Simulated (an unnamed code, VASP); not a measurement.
# FeCuSO: VASP beside the unnamed code, part 2 of 2

Wanted: the spread between two codes on one cell, functional and k mesh.

VASP 6.6.1 and the unnamed code.

So far. Step 2 (unnamed code: single point, PBE, DFT+U): The run ends at a pressure of -8.31 GPa, with forces up to 0.74 eV/Å.

### Step 3. VASP: single point, PBE, DFT+U

Level of this step: PBE, DFT+U (Cu d 5 eV, Fe d 3 eV), no spin polarisation; plane waves and PAW (Cu, Fe, S, O) (VASP).

The same cell, functional, mesh and smearing now go to VASP, with its own data sets and cutoff.

Lines of VASP's logs that name or quote its potential files are left out.

INCAR reads:

```
SYSTEM = FeCuSO
PREC = Normal
ENCUT = 480
EDIFF = 1E-06
NELM = 150
ISMEAR = 0
SIGMA = 0.05
LREAL = .FALSE.
ALGO = Normal
GGA = PE
NBANDS = 39
LDAU = .TRUE.
LDAUTYPE = 2
LDAUL = 2 2 -1 -1
LDAUU = 5 3 0 0
LDAUJ = 0 0 0 0
LDAUPRINT = 1
LASPH = .TRUE.
LMAXMIX = 4
LORBIT = 11
LWAVE = .FALSE.
LCHARG = .FALSE.
KPAR = 2
AMIX = 0.2
BMIX = 1E-04
AMIX_MAG = 0.8
BMIX_MAG = 1E-04
```

POSCAR reads:

```
FeCuSO
1.0
    3.8219000000      0.0000000000      0.0000000000
    0.0000000000      3.8219000000      0.0000000000
    0.0000000000      0.0000000000      8.6450000000
Cu Fe S O
2 2 2 2
Direct
    0.5000000000      0.5000000000      0.5000000000
    0.0000000000      0.0000000000      0.5000000000
    0.0000000000      0.0000000000      0.0000000000
    0.5000000000      0.5000000000      0.0000000000
    0.0000000000      0.5000000000      0.6558000000
    0.5000000000      0.0000000000      0.3442000000
    0.0000000000      0.5000000000      0.0744000000
    0.5000000000      0.0000000000      0.9256000000
```

KPOINTS reads:

```
Automatic mesh
0
Gamma
5 5 2
0 0 0
```

Potentials, in the order of the species: Cu, Fe, S and O (PBE family, release 64).

The run is started by

```bash
> mpirun -np 2 vasp_std
```

Numbers of over 12 decimals in the logs are rounded to 6 here.

The program printed:

```text
[banner, memory and clock lines left out]
running    2 mpi-ranks, on    1 nodes
 distrk:  each k-point on    1 cores,    2 groups
 distr:  one band on    1 cores,    1 groups

 POSCAR found type information on POSCAR CuFeS O
 POSCAR found :  4 types and       8 ions
 LDA part: xc-table for (Slater+PW92), standard interpolation
 POSCAR, INCAR and KPOINTS ok, starting setup
 FFT: planning ... GRIDC
 FFT: planning ... GRID_SOFT
 FFT: planning ... GRID
 WAVECAR not read
 entering main loop
       N       E                     dE             d eps       ncg     rms          rms(c)
DAV:   1     0.622576667347E+03    0.62258E+03   -0.26585E+04   936   0.185E+03
DAV:   2     0.768588068845E+02   -0.54572E+03   -0.52441E+03   936   0.426E+02
DAV:   3    -0.326011309549E+02   -0.10946E+03   -0.10123E+03  1381   0.201E+02
DAV:   4    -0.411569337277E+02   -0.85558E+01   -0.83295E+01  1387   0.616E+01
DAV:   5    -0.413593887432E+02   -0.20246E+00   -0.20179E+00  1445   0.108E+01    0.266E+01
DAV:   6    -0.768500931340E+02   -0.35491E+02   -0.16167E+02  1585   0.763E+01    0.730E+01
DAV:   7    -0.335328735387E+02    0.43317E+02   -0.29522E+01  1480   0.760E+01    0.162E+01
DAV:   8    -0.332874679515E+02    0.24541E+00   -0.76210E+00  1534   0.387E+01    0.102E+01
DAV:   9    -0.343775251397E+02   -0.10901E+01   -0.52882E+00  1467   0.165E+01    0.174E+01
DAV:  10    -0.337177719407E+02    0.65975E+00   -0.66162E+00  1561   0.199E+01    0.662E+00
DAV:  11    -0.335029144409E+02    0.21486E+00   -0.31501E-01  1490   0.684E+00    0.393E+00
DAV:  12    -0.334206015921E+02    0.82313E-01   -0.72974E-01  1752   0.945E+00    0.229E+00
DAV:  13    -0.335211413568E+02   -0.10054E+00   -0.25434E-01  1466   0.259E+00    0.246E+00
DAV:  14    -0.335032193880E+02    0.17922E-01   -0.29245E-02  1360   0.149E+00    0.192E+00
[...]
DAV:  28    -0.335784965162E+02   -0.35484E-04   -0.41554E-04  1399   0.235E-01    0.972E-02
DAV:  29    -0.335784877618E+02    0.87544E-05   -0.75571E-05  1288   0.563E-02    0.583E-02
DAV:  30    -0.335785063499E+02   -0.18588E-04   -0.88268E-05  1363   0.103E-01    0.318E-02
DAV:  31    -0.335784914949E+02    0.14855E-04   -0.72617E-05  1569   0.627E-02    0.228E-02
DAV:  32    -0.335785043551E+02   -0.12860E-04   -0.12342E-05  1200   0.329E-02    0.156E-02
DAV:  33    -0.335785109719E+02   -0.66168E-05   -0.47225E-05  1485   0.513E-02    0.123E-02
DAV:  34    -0.335785129424E+02   -0.19705E-05   -0.91115E-06   967   0.222E-02    0.672E-03
DAV:  35    -0.335785128903E+02    0.52049E-07   -0.40910E-07   573   0.790E-03
   1 F= -.33578513E+02 E0= -.33572615E+02  d E =-.117952E-01
```

OUTCAR, selected parts (step 3):

```text
ion  position               nearest neighbor table
   1  0.500  0.500  0.500-   5 2.34   6 2.34   6 2.34   5 2.34   2 2.70   2 2.70   2 2.70   2 2.70

  LATTYP: Found a simple tetragonal cell.
 ALAT       =     3.8219000000
 C/A-ratio  =     2.2619639446

 Subroutine GETGRP returns: Found 16 space group operations
 (whereof  8 operations were pure point group operations)

The static configuration has the point symmetry D_2d.
 The point group associated with its full space group is D_4h.

 Found     12 irreducible k-points:

   k-points           NKPTS =     12   k-points in BZ     NKDIM =     12   number of bands    NBANDS=     39

   dimension x,y,z NGX =    20 NGY =   20 NGZ =   48
   dimension x,y,z NGXF=    40 NGYF=   40 NGZF=   96

   ENCUT  =  480.0 eV  35.28 Ry    5.94 a.u.   6.83  6.83 15.44*2*pi/ulx,y,z

   NELECT =      62.0000    total number of electrons

 k-points in reciprocal lattice and weights: Automatic mesh
   0.00000000  0.00000000  0.00000000       0.020
   0.20000000  0.00000000  0.00000000       0.080
   0.40000000  0.00000000  0.00000000       0.080
   0.20000000  0.20000000  0.00000000       0.080
   0.40000000  0.20000000  0.00000000       0.160
   0.40000000  0.40000000  0.00000000       0.080
   0.00000000  0.00000000  0.50000000       0.020
   0.20000000  0.00000000  0.50000000       0.080
   0.40000000  0.00000000  0.50000000       0.080
   0.20000000  0.20000000  0.50000000       0.080
   0.40000000  0.20000000  0.50000000       0.160
   0.40000000  0.40000000  0.50000000       0.080

atom =   1  type =  1  l = 2

 onsite density matrix

spin component  1

  0.9501 -0.0000  0.0000 -0.0000  0.0000
 -0.0000  0.9227 -0.0000 -0.0000  0.0000
  0.0000 -0.0000  0.9534 -0.0000 -0.0000
 -0.0000 -0.0000 -0.0000  0.9227  0.0000
  0.0000  0.0000 -0.0000  0.0000  0.9300

spin component  2

 occupancies and eigenvectors

  o =  0.9227  v =  0.0000  0.1209 -0.0000  0.9927  0.0000  0.0000  0.0000  0.0000  0.0000  0.0000      0.0000  0.0000  0.0000  0.0000  0.0000  0.0000  0.0000  0.0000  0.0000  0.0000
  o =  0.9227  v =  0.0000  0.0000  0.0000  0.0000  0.0000  0.0000  0.1209 -0.0000  0.9927  0.0000      0.0000  0.0000  0.0000  0.0000  0.0000  0.0000  0.0000  0.0000  0.0000  0.0000
  o =  0.9227  v =  0.0000  0.9927  0.0000 -0.1209  0.0000  0.0000  0.0000  0.0000  0.0000  0.0000      0.0000  0.0000  0.0000  0.0000  0.0000  0.0000  0.0000  0.0000  0.0000  0.0000
  o =  0.9227  v =  0.0000  0.0000  0.0000  0.0000  0.0000  0.0000  0.9927  0.0000 -0.1209  0.0000      0.0000  0.0000  0.0000  0.0000  0.0000  0.0000  0.0000  0.0000  0.0000  0.0000
  o =  0.9300  v =  0.0000  0.0000  0.0000  0.0000  0.0000  0.0000 -0.0000 -0.0000 -0.0000  1.0000      0.0000  0.0000  0.0000  0.0000  0.0000  0.0000  0.0000  0.0000  0.0000  0.0000
  o =  0.9300  v =  0.0000 -0.0000 -0.0000 -0.0000  1.0000  0.0000  0.0000  0.0000  0.0000  0.0000      0.0000  0.0000  0.0000  0.0000  0.0000  0.0000  0.0000  0.0000  0.0000  0.0000
  o =  0.9501  v =  0.0000  0.0000  0.0000  0.0000  0.0000  1.0000  0.0000  0.0000  0.0000  0.0000      0.0000  0.0000  0.0000  0.0000  0.0000  0.0000  0.0000  0.0000  0.0000  0.0000
  o =  0.9501  v =  1.0000  0.0000  0.0000  0.0000  0.0000  0.0000  0.0000  0.0000  0.0000  0.0000      0.0000  0.0000  0.0000  0.0000  0.0000  0.0000  0.0000  0.0000  0.0000  0.0000
  o =  0.9534  v =  0.0000 -0.0000  1.0000  0.0000  0.0000  0.0000  0.0000  0.0000  0.0000  0.0000      0.0000  0.0000  0.0000  0.0000  0.0000  0.0000  0.0000  0.0000  0.0000  0.0000
  o =  0.9534  v =  0.0000  0.0000  0.0000  0.0000  0.0000  0.0000 -0.0000  1.0000  0.0000  0.0000      0.0000  0.0000  0.0000  0.0000  0.0000  0.0000  0.0000  0.0000  0.0000  0.0000

atom =   2  type =  1  l = 2

 onsite density matrix

spin component  1

  0.9501 -0.0000  0.0000 -0.0000 -0.0000
 -0.0000  0.9227 -0.0000  0.0000  0.0000
  0.0000 -0.0000  0.9534 -0.0000 -0.0000
 -0.0000  0.0000 -0.0000  0.9227 -0.0000
 -0.0000  0.0000 -0.0000 -0.0000  0.9300

spin component  2

 occupancies and eigenvectors

  o =  0.9227  v =  0.0000 -0.1475  0.0000  0.9891  0.0000  0.0000  0.0000  0.0000  0.0000  0.0000      0.0000  0.0000  0.0000  0.0000  0.0000  0.0000  0.0000  0.0000  0.0000  0.0000
  o =  0.9227  v =  0.0000  0.0000  0.0000  0.0000  0.0000  0.0000 -0.1475  0.0000  0.9891  0.0000      0.0000  0.0000  0.0000  0.0000  0.0000  0.0000  0.0000  0.0000  0.0000  0.0000
  o =  0.9227  v =  0.0000  0.9891 -0.0000  0.1475 -0.0000  0.0000  0.0000  0.0000  0.0000  0.0000      0.0000  0.0000  0.0000  0.0000  0.0000  0.0000  0.0000  0.0000  0.0000  0.0000
[...]
-0.0000  0.5246  0.0000  0.0000 -0.0000
  0.0000  0.0000  0.8991 -0.0000 -0.0000
  0.0000  0.0000 -0.0000  0.5246 -0.0000
  0.0000 -0.0000 -0.0000 -0.0000  0.3323

spin component  2

  0.8844 -0.0000  0.0000  0.0000  0.0000
 -0.0000  0.5246  0.0000  0.0000 -0.0000
  0.0000  0.0000  0.8991 -0.0000 -0.0000
  0.0000  0.0000 -0.0000  0.5246 -0.0000
  0.0000 -0.0000 -0.0000 -0.0000  0.3323

 occupancies and eigenvectors

  o =  0.3323  v =  0.0000  0.0000  0.0000  0.0000  1.0000  0.0000  0.0000  0.0000  0.0000  0.0000      0.0000  0.0000  0.0000  0.0000  0.0000  0.0000  0.0000  0.0000  0.0000  0.0000
  o =  0.3323  v =  0.0000  0.0000  0.0000  0.0000  0.0000  0.0000  0.0000  0.0000  0.0000  1.0000      0.0000  0.0000  0.0000  0.0000  0.0000  0.0000  0.0000  0.0000  0.0000  0.0000
  o =  0.5246  v =  0.0000 -0.9286 -0.0000 -0.3711  0.0000  0.0000  0.0000  0.0000  0.0000  0.0000      0.0000  0.0000  0.0000  0.0000  0.0000  0.0000  0.0000  0.0000  0.0000  0.0000
  o =  0.5246  v =  0.0000  0.0000  0.0000  0.0000  0.0000  0.0000 -0.9286 -0.0000 -0.3711  0.0000      0.0000  0.0000  0.0000  0.0000  0.0000  0.0000  0.0000  0.0000  0.0000  0.0000
  o =  0.5246  v =  0.0000 -0.3711  0.0000  0.9286  0.0000  0.0000  0.0000  0.0000  0.0000  0.0000      0.0000  0.0000  0.0000  0.0000  0.0000  0.0000  0.0000  0.0000  0.0000  0.0000
  o =  0.5246  v =  0.0000  0.0000  0.0000  0.0000  0.0000  0.0000 -0.3711  0.0000  0.9286  0.0000      0.0000  0.0000  0.0000  0.0000  0.0000  0.0000  0.0000  0.0000  0.0000  0.0000
  o =  0.8844  v =  1.0000  0.0000  0.0000  0.0000  0.0000  0.0000  0.0000  0.0000  0.0000  0.0000      0.0000  0.0000  0.0000  0.0000  0.0000  0.0000  0.0000  0.0000  0.0000  0.0000
  o =  0.8844  v =  0.0000  0.0000  0.0000  0.0000  0.0000  1.0000  0.0000  0.0000  0.0000  0.0000      0.0000  0.0000  0.0000  0.0000  0.0000  0.0000  0.0000  0.0000  0.0000  0.0000
  o =  0.8991  v =  0.0000  0.0000  0.0000  0.0000  0.0000  0.0000 -0.0000  1.0000 -0.0000 -0.0000      0.0000  0.0000  0.0000  0.0000  0.0000  0.0000  0.0000  0.0000  0.0000  0.0000
  o =  0.8991  v =  0.0000 -0.0000  1.0000 -0.0000 -0.0000  0.0000  0.0000  0.0000  0.0000  0.0000      0.0000  0.0000  0.0000  0.0000  0.0000  0.0000  0.0000  0.0000  0.0000  0.0000

atom =   4  type =  2  l = 2

 onsite density matrix

spin component  1

  0.8844  0.0000  0.0000  0.0000  0.0000
  0.0000  0.5246  0.0000  0.0000 -0.0000
  0.0000  0.0000  0.8991  0.0000 -0.0000
  0.0000  0.0000  0.0000  0.5246 -0.0000
  0.0000 -0.0000 -0.0000 -0.0000  0.3323

spin component  2

 occupancies and eigenvectors

  o =  0.3323  v =  0.0000  0.0000 -0.0000  0.0000 -1.0000  0.0000  0.0000  0.0000  0.0000  0.0000      0.0000  0.0000  0.0000  0.0000  0.0000  0.0000  0.0000  0.0000  0.0000  0.0000
  o =  0.3323  v =  0.0000  0.0000  0.0000  0.0000  0.0000  0.0000  0.0000 -0.0000  0.0000 -1.0000      0.0000  0.0000  0.0000  0.0000  0.0000  0.0000  0.0000  0.0000  0.0000  0.0000
  o =  0.5246  v =  0.0000 -0.0120 -0.0000  0.9999 -0.0000  0.0000  0.0000  0.0000  0.0000  0.0000      0.0000  0.0000  0.0000  0.0000  0.0000  0.0000  0.0000  0.0000  0.0000  0.0000
  o =  0.5246  v =  0.0000  0.0000  0.0000  0.0000  0.0000  0.0000 -0.0120 -0.0000  0.9999 -0.0000      0.0000  0.0000  0.0000  0.0000  0.0000  0.0000  0.0000  0.0000  0.0000  0.0000
  o =  0.5246  v =  0.0000 -0.9999 -0.0000 -0.0120 -0.0000  0.0000  0.0000  0.0000  0.0000  0.0000      0.0000  0.0000  0.0000  0.0000  0.0000  0.0000  0.0000  0.0000  0.0000  0.0000
  o =  0.5246  v =  0.0000  0.0000  0.0000  0.0000  0.0000  0.0000 -0.9999 -0.0000 -0.0120 -0.0000      0.0000  0.0000  0.0000  0.0000  0.0000  0.0000  0.0000  0.0000  0.0000  0.0000
  o =  0.8844  v =  1.0000  0.0000  0.0000  0.0000  0.0000  0.0000  0.0000  0.0000  0.0000  0.0000      0.0000  0.0000  0.0000  0.0000  0.0000  0.0000  0.0000  0.0000  0.0000  0.0000
  o =  0.8844  v =  0.0000  0.0000  0.0000  0.0000  0.0000  1.0000  0.0000  0.0000  0.0000  0.0000      0.0000  0.0000  0.0000  0.0000  0.0000  0.0000  0.0000  0.0000  0.0000  0.0000
  o =  0.8991  v =  0.0000  0.0000  0.0000  0.0000  0.0000  0.0000 -0.0000 -1.0000 -0.0000  0.0000      0.0000  0.0000  0.0000  0.0000  0.0000  0.0000  0.0000  0.0000  0.0000  0.0000
  o =  0.8991  v =  0.0000 -0.0000 -1.0000 -0.0000  0.0000  0.0000  0.0000  0.0000  0.0000  0.0000      0.0000  0.0000  0.0000  0.0000  0.0000  0.0000  0.0000  0.0000  0.0000  0.0000

 average (electrostatic) potential at core
       1 -66.4305       2 -66.4305       3 -46.0911       4 -46.0911       5 -88.1437
       6 -88.1437       7 -73.2362       8 -73.2362

 E-fermi :   3.0741

 k-point     1 :       0.0000    0.0000    0.0000
  band No.  band energies     occupation
    ...
     23       1.6744      2.00000
     24       1.6744      2.00000
     25       2.0762      2.00000
     26       2.4527      2.00000
     27       2.8037      2.00000
     28       3.1293      0.11828
     29       3.2804      0.00000
     30       3.2804      0.00000
     31       3.2921      0.00000
     32       3.5923      0.00000
    ...

 k-point     2 :       0.2000    0.0000    0.0000
  band No.  band energies     occupation
    ...
     25       2.1090      2.00000
     26       2.2658      2.00000
     27       2.4484      2.00000
     28       2.7803      2.00000
     29       2.8801      2.00000
     30       3.1909      0.00095
     31       3.2999      0.00000
     32       3.3951      0.00000
     33       3.5495      0.00000
     34       3.8525      0.00000
    ...

 k-point     3 :       0.4000    0.0000    0.0000
  band No.  band energies     occupation
    ...
     26       1.8331      2.00000
     27       2.7674      2.00000
     28       2.7806      2.00000
     29       2.8045      2.00000
     30       3.0083      1.93694
     31       3.1623      0.01260
     32       3.3229      0.00000
     33       3.6232      0.00000
     34       3.7854      0.00000
     35       4.3986      0.00000
    ...

 k-point     4 :       0.2000    0.2000    0.0000
  band No.  band energies     occupation
    ...
     27       2.4129      2.00000
     28       2.5810      2.00000
     29       2.6667      2.00000
     30       2.9431      1.99979
     31       2.9630      1.99832
     32       3.2089      0.00014
     33       3.2842      0.00000
     34       3.4731      0.00000
     35       4.6813      0.00000
     36       4.8700      0.00000
    ...

 k-point     5 :       0.4000    0.2000    0.0000
  band No.  band energies     occupation
    ...
     28       2.3636      2.00000
     29       2.5587      2.00000
     30       2.7735      2.00000
     31       2.8913      2.00000
     32       3.0497      1.50995
     33       3.2365      0.00000
     34       3.2459      0.00000
     35       4.7759      0.00000
     36       4.7809      0.00000
     37       8.2794      0.00000
    ...

 k-point     6 :       0.4000    0.4000    0.0000
  band No.  band energies     occupation
    ...
     29       2.2401      2.00000
     30       2.2738      2.00000
     31       2.8068      2.00000
     32       2.8946      2.00000
     33       2.9198      1.99999
     34       3.1060      0.36601
     35       4.6562      0.00000
     36       4.7580      0.00000
     37       8.1056      0.00000
     38       8.4414      0.00000
    ...

  Total       -9.3261758     -9.3261758     -3.7930693      0.0000000      0.0000000     -0.0000000
  in kB     -118.3288231   -118.3288231    -48.1257735      0.0000000      0.0000000     -0.0000000
  external PRESSURE =     -94.9278065 kB  Pullay stress =       0.0000000 kB

  energy-cutoff  :      480.00
  volume of cell :      126.28
      direct lattice vectors                 reciprocal lattice vectors
     3.821900000  0.000000000  0.000000000     0.261649965  0.000000000  0.000000000
     0.000000000  3.821900000  0.000000000     0.000000000  0.261649965  0.000000000
     0.000000000  0.000000000  8.645000000     0.000000000  0.000000000  0.115673800

 POSITION                                       TOTAL-FORCE (eV/Angst)
 -----------------------------------------------------------------------------------
      1.91095      1.91095      4.32250        -0.000000      0.000000      0.000000
      0.00000      0.00000      4.32250         0.000000     -0.000000      0.000000
      0.00000      0.00000      0.00000        -0.000000     -0.000000      0.000000
      1.91095      1.91095      0.00000         0.000000     -0.000000      0.000000
      0.00000      1.91095      5.66939         0.000000     -0.000000     -0.356839
      1.91095      0.00000      2.97561        -0.000000     -0.000000      0.356839
      0.00000      1.91095      0.64319        -0.000000      0.000000     -0.725276
      1.91095      0.00000      8.00181         0.000000     -0.000000      0.725276
 -----------------------------------------------------------------------------------
    total drift:                               -0.000000      0.000000      0.000000

  FREE ENERGIE OF THE ION-ELECTRON SYSTEM (eV)
  ---------------------------------------------------
  free  energy   TOTEN  =       -33.5785128903 eV

  energy  without entropy=      -33.5667176655  energy(sigma->0) =      -33.57261528

 total charge
# of ion       s       p       d       tot
------------------------------------------
    1        0.367   0.369   9.336  10.071
    2        0.367   0.369   9.336  10.071
    3        0.305   0.362   6.303   6.970
    4        0.305   0.362   6.303   6.970
    5        1.349   2.287   0.000   3.636
    6        1.349   2.287   0.000   3.636
    7        1.569   3.355   0.000   4.924
    8        1.569   3.355   0.000   4.924
--------------------------------------------------
tot          7.180  12.747  31.277  51.204
```

This run has no spin polarisation, so a moment on Cu and Fe, if there is one, isn't seen.

### Step 4. Differences

Known differences besides the potentials themselves: U acts on the PAW sphere in VASP and on atomic orbitals in the unnamed code, so only states and trends compare; the data sets hold 94 valence electrons in the unnamed code (default PAW (the set named soft_2) files) and 62 in VASP; the cutoff is 420 eV in the unnamed code and 480 eV in VASP (PREC = Normal). Total energies have different zeros and are not compared.

Both answers:

| quantity | unnamed code | VASP | difference |
| --- | --- | --- | --- |
| pressure (GPa) | -8.31 | -9.49 | +1.18 |
| pressure without the unnamed code's Pulay correction (GPa) | -8.56 | -9.49 | +0.93 |

Forces (eV/Å; atoms numbered as in POSCAR):

| atom | unnamed code x, y, z | VASP x, y, z |
| --- | --- | --- |
| Cu1 | 0.000, 0.000, 0.000 | 0.000, 0.000, 0.000 |
| Cu2 | 0.000, 0.000, 0.000 | 0.000, 0.000, 0.000 |
| Fe3 | 0.000, 0.000, 0.000 | 0.000, 0.000, 0.000 |
| Fe4 | 0.000, 0.000, 0.000 | 0.000, 0.000, 0.000 |
| S5 | 0.000, 0.000, -0.006 | 0.000, 0.000, -0.357 |
| S6 | 0.000, 0.000, 0.006 | 0.000, 0.000, 0.357 |
| O7 | 0.000, 0.000, -0.739 | 0.000, 0.000, -0.725 |
| O8 | 0.000, 0.000, 0.739 | 0.000, 0.000, 0.725 |

The forces differ by 101 meV/Å r.m.s., which is 43.5 % of the r.m.s. force of 0.23 eV/Å (both taken over all components). The unnamed code's pressure holds a Pulay correction of 0.25 GPa; VASP's holds none.

### Step 5. What came out

```
r.m.s. force difference (single point, PBE, DFT+U) : 43 % of the r.m.s. force
difference in pressure (single point, PBE, DFT+U)  : 1.2 GPa
```

**Reading.** The r.m.s. force difference is 43 % of the r.m.s. force (single point, PBE, DFT+U). How closely two codes agree says nothing of how well the functional describes the real material.

[Lines on the potential files, build, host, timing and source positions are cut from VASP's logs without a mark.]

[Logs are printed without paths, hosts, clocks, repeated set-up lines and the standing remarks that a program may print on its own settings, such as how far it seeks lower states.]

[Hosts, paths, dates, database ids (printed as entryN), source tags and the programs' standing remarks are cut or masked in the printed files.]
